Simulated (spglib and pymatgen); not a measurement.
Space group P-1 (No. 2); a = 5.727 Å, b = 5.798 Å, c = 7.047 Å, α = 106.29°, β = 99.32°, γ = 107.21°

```tsv
atom	site	symmetry	x	y	z
Pr	2i	1	0.3502	0.1883	0.7206
Mn	1c	-1	0.0000	0.5000	0.0000
Mn	1g	-1	0.0000	0.5000	0.5000
Ge	2i	1	0.3038	0.1638	0.2335
O	2i	1	0.0652	0.4140	0.7381
O	2i	1	0.2707	0.8520	0.0764
O	2i	1	0.0622	0.1690	0.3664
O	2i	1	0.5763	0.2413	0.4397
O	2i	1	0.3242	0.3690	0.0899
```

Task: Generate every atomic position in the conventional cell.

Result: 16 atoms, in fractional coordinates:

| atom | x | y | z |
|---|---|---|---|
| Pr | 0.3502 | 0.1883 | 0.7206 |
| Pr | 0.6498 | 0.8117 | 0.2794 |
| Mn | 0.0000 | 0.5000 | 0.0000 |
| Mn | 0.0000 | 0.5000 | 0.5000 |
| Ge | 0.3038 | 0.1638 | 0.2335 |
| Ge | 0.6962 | 0.8362 | 0.7665 |
| O | 0.0652 | 0.4140 | 0.7381 |
| O | 0.9348 | 0.5860 | 0.2619 |
| O | 0.2707 | 0.8520 | 0.0764 |
| O | 0.7293 | 0.1480 | 0.9236 |
| O | 0.0622 | 0.1690 | 0.3664 |
| O | 0.9378 | 0.8310 | 0.6336 |
| O | 0.4237 | 0.7587 | 0.5603 |
| O | 0.5763 | 0.2413 | 0.4397 |
| O | 0.3242 | 0.3690 | 0.0899 |
| O | 0.6758 | 0.6310 | 0.9101 |

Coordinates from mp-619064 of the Materials Project (computed, not measured). Worked out with spglib and pymatgen to 0.01 Å.
